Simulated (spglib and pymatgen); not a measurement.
An unreduced description of a crystal follows.

```yaml
crystal:
  lattice:
    - [7.16440, 1.66125, -6.87491]
    - [-2.99179, 0.27565, -3.05116]
    - [-0.31525, 4.21439, 0.68985]
  atoms:
    - { symbol: Ge, position: [0.50296, 0.50934, 0.91857] }
    - { symbol: Ge, position: [0.50296, 0.00934, 0.41857] }
    - { symbol: Ge, position: [0.13353, 0.50934, 0.41857] }
    - { symbol: Ge, position: [0.87239, 0.00934, 0.91857] }
    - { symbol: Ir, position: [0.00296, 0.00934, 0.41857] }
    - { symbol: Ir, position: [0.00296, 0.50934, 0.91857] }
    - { symbol: Ir, position: [0.37664, 0.50934, 0.41857] }
    - { symbol: Ir, position: [0.62928, 0.00934, 0.91857] }
    - { symbol: Pr, position: [0.25881, 0.00934, 0.91857] }
    - { symbol: Pr, position: [0.74711, 0.50934, 0.41857] }
```

**Question.** What is the symmetry of this crystal? Give space group, standard cell and sites.

**Answer.** Tetragonal, point group 4/mmm, Pearson symbol tP10; the primitive cell holds 10 atoms. Sites, in one of the equivalent choices of origin:

Space group P4/nmm, origin choice 1 (No. 129); a = 4.282 Å, b = 4.282 Å, c = 10.067 Å, α = 90.00°, β = 90.00°, γ = 90.00°

```csv
atom,site,symmetry,x,y,z
Pr,2c,4mm,0.0000,0.5000,0.2558
Ge,2c,4mm,0.5000,0.0000,0.1306
Ge,2b,-4m2,0.5000,0.5000,0.5000
Ir,2c,4mm,0.5000,0.0000,0.3737
Ir,2a,-4m2,0.0000,0.0000,0.0000
```

Structure: Materials Project mp-1079141, relaxed with DFT. Analysis: spglib and pymatgen, 0.01 Å.
